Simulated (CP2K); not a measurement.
CP2K is run on ZnF₂ (P4_2/mnm, 6 atoms in the cell), and the run fails. The aim is a self-consistent single point with DFT PBE, GPW, DZVP-MOLOPT-SR-GTH basis, GTH-PBE potentials (GTH_POTENTIALS).

Input:

```
&GLOBAL
  PROJECT run
  RUN_TYPE ENERGY_FORCE
  PRINT_LEVEL LOW
&END GLOBAL
&FORCE_EVAL
  METHOD Quickstep
  STRESS_TENSOR ANALYTICAL
  &DFT
    BASIS_SET_FILE_NAME BASIS_MOLOPT
    POTENTIAL_FILE_NAME GTH_POTENTIALS
    &QS
      METHOD GPW
      EPS_DEFAULT 1E-10
    &END QS
    &MGRID
      CUTOFF 600
      REL_CUTOFF 50
      NGRIDS 5
    &END MGRID
    &SCF
      SCF_GUESS ATOMIC
      EPS_SCF 1E-6
      MAX_SCF 100
      ADDED_MOS 9
      &DIAGONALIZATION
        ALGORITHM STANDARD
      &END DIAGONALIZATION
      &MIXING
        METHOD BROYDEN_MIXING
        ALPHA 0.2
        NBUFFER 8
        BETA 1
      &END MIXING
    &END SCF
    &KPOINTS
      SCHEME MONKHORST-PACK 7 7 10
      GAMMA_CENTERED T
    &END KPOINTS
    &XC
      &XC_FUNCTIONAL PBE
      &END XC_FUNCTIONAL
    &END XC
    &PRINT
      &MO
        EIGENVALUES T
        OCCUPATION_NUMBERS T
        NDIGITS 8
        FILENAME mo
        &EACH
          QS_SCF 0
        &END EACH
        ADD_LAST NUMERIC
      &END MO
      &MULLIKEN OFF
      &END MULLIKEN
    &END PRINT
  &END DFT
  &SUBSYS
    &CELL
      A 4.75514300 0.00000000 0.00000000
      B 0.00000000 4.75514300 0.00000000
      C 0.00000000 0.00000000 3.16766500
      PERIODIC XYZ
    &END CELL
    &COORD
      SCALED
      Zn       0.50000000     0.50000000     0.50000000
      Zn       0.00000000     0.00000000     0.00000000
      F        0.69686000     0.69686000     0.00000000
      F        0.30314000     0.30314000     0.00000000
      F        0.80314000     0.19686000     0.50000000
      F        0.19686000     0.80314000     0.50000000
    &END COORD
    &KIND Zn
      BASIS_SET DZVP-MOLOPT-SR-GTH-q12
      POTENTIAL GTH-PBE-q20
    &END KIND
    &KIND F
      BASIS_SET DZVP-MOLOPT-SR-GTH-q7
      POTENTIAL GTH-PBE-q7
    &END KIND
  &END SUBSYS
  &PRINT
    &FORCES ON
    &END FORCES
    &STRESS_TENSOR ON
    &END STRESS_TENSOR
  &END PRINT
&END FORCE_EVAL
```

Output, abridged:

```
 GLOBAL| Method name                                                        CP2K
 GLOBAL| Project name                                                        run
 GLOBAL| Run type                                                   ENERGY_FORCE

 *******************************************************************************
 *   ___                                                                       *
 *  /   \                                                                      *
 * [ABORT]                                                                     *
 *  \___/    Basis-set and pseudo-potential of atomic kind 'Zn' were optimized *
 *    |                   for different valence electron numbers.              *
 *  O/|                                                                        *
 * /| |                                                                        *
 * / \                                                    qs_kind_types.F:2782 *
 *******************************************************************************

 ===== Routine Calling Stack =====

            3 read_qs_kind
            2 create_qs_kind_set
            1 CP2K
Abort(1) on node 0 (rank 0 in comm 0): application called MPI_Abort(MPI_COMM_WORLD, 1) - process 0
```

### Question
Read the log: what does the program object to, and what is the fix?

### Answer
The fault is a basis and a potential made for different valence counts; here the program stops on it instead of giving results. To fix it, match the valence of basis and potential. The program stopped before any SCF iteration.

An input that runs soundly differs in these lines (not the only fix; some lines may just follow from the change or write a value another way):
```diff
-      POTENTIAL GTH-PBE-q20
+      POTENTIAL GTH-PBE-q12
```

With that input, the run converged in 16 iterations: free energy E − TS -5937.8236 eV; top of the valence band (on the code's own zero) 0.68 eV; gap on the k-point mesh 3.48 eV; pressure 3.06 GPa; largest force (vector length) 0.301 eV/Å (DFT PBE, GPW, DZVP-MOLOPT-SR-GTH basis, GTH-PBE potentials (GTH_POTENTIALS)).

On the sound input: the starting cell comes from a database of computed structures (which also holds hypothetical and non-ambient phases and stackings), without a prior relaxation at this level. Its lattice was rescaled by a random factor within 2.5 % of one. Values carry the incompleteness of an atom-centred basis. With a pressure of about 3 GPa the cell is away from its equilibrium volume at this level.
